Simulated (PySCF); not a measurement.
C₂H₆As, SMILES [As](C)C, multiplicity 2. Atoms are numbered in the order given.

```xyz
9

C      1.4709     0.0000     0.8318
As     0.0000     0.0000    -0.5003
C     -1.4709     0.0000     0.8318
H      1.4067    -0.8936     1.4738
H      2.4421     0.0000     0.3162
H      1.4067     0.8936     1.4738
H     -1.4067    -0.8936     1.4738
H     -2.4421     0.0000     0.3162
H     -1.4067     0.8936     1.4738
```
Charge 0, spin multiplicity 2.

The structure is a stationary point at B3LYP-D3(BJ)/def2-SVP. The isomer is the one that the SMILES or the coordinates give; other isomers of the formula were not compared.

All values below come from PySCF with M06-2X/def2-TZVPD.

Mulliken values depend strongly on the basis, most of all with diffuse functions as here. Atomic charges (e):

```
atom  Mulliken  meta-Löwdin  Mulliken spin
----  --------  -----------  -------------
C1       -0.87        -0.50           0.00
As2       0.03         0.28           1.03
C3       -0.87        -0.50           0.00
H4        0.28         0.12           0.00
H5        0.28         0.12          -0.01
H6        0.28         0.12           0.00
H7        0.28         0.12           0.00
H8        0.28         0.12          -0.01
H9        0.28         0.12           0.00
```
